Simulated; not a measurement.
**How a calculation on Bi (P-1, 2 atoms in the cell) responds to its settings**

```
CELL_PARAMETERS angstrom
      0.00000     3.25295     3.25295
      3.25295     0.00000     3.25295
      3.25295     3.25295     0.00000
ATOMIC_POSITIONS crystal
  Bi 0.74678 0.75712 0.74980
  Bi 0.50322 0.49288 0.50020
```

Base run A: the program with PBE, self-consistent single point.

Its settings: kpoints.mp_grid.grid = 7 7 7; hamiltonian.xc = pbe; hamiltonian.pseudopotentials = {kind: paw} (the program's default PAW files); scf.occupations.method = cold; scf.occupations.width = 0.2 eV.

The starting cell was generated: these elements placed on a structure prototype, without a prior relaxation; it need not be a known phase or ordering of this composition. Its atoms were displaced at random. In the base run, with a pressure of about 21 GPa the cell is away from its equilibrium volume at this level. The program's pressure includes its estimate of the finite-basis (Pulay) stress.

Absolute energies have different zeros for different potentials, functionals, Hubbard and dispersion terms and are not compared across them.

Runs:
- B: hamiltonian.xc: pbe → lda [LDA (PW92)]
- C: hamiltonian.xc: pbe → pbesol [PBEsol]
- D: hamiltonian.xc: pbe → rpbe [RPBE]
- E: hamiltonian.xc: pbe → revpbe [revPBE]
- F: hamiltonian.xc: pbe → blyp [BLYP]
- G: hamiltonian.xc: pbe → r2scan [r2SCAN]

| run | pressure (GPa) | largest force (eV/Å) |
|---|---|---|
| A | 21.09 | 0.520 |
| B | 16.73 | 0.491 |
| C | [?] | 0.505 |
| D | [?] | 0.525 |
| E | 22.18 | 0.523 |
| F | [?] | 0.530 |
| G | 20.51 | 0.500 |

Question: Some entries are withheld; supply them.

Answer: 
- C, pressure (GPa): 18.25
- D, pressure (GPa): 22.61
- F, pressure (GPa): 24.63

Keys are those of the program.
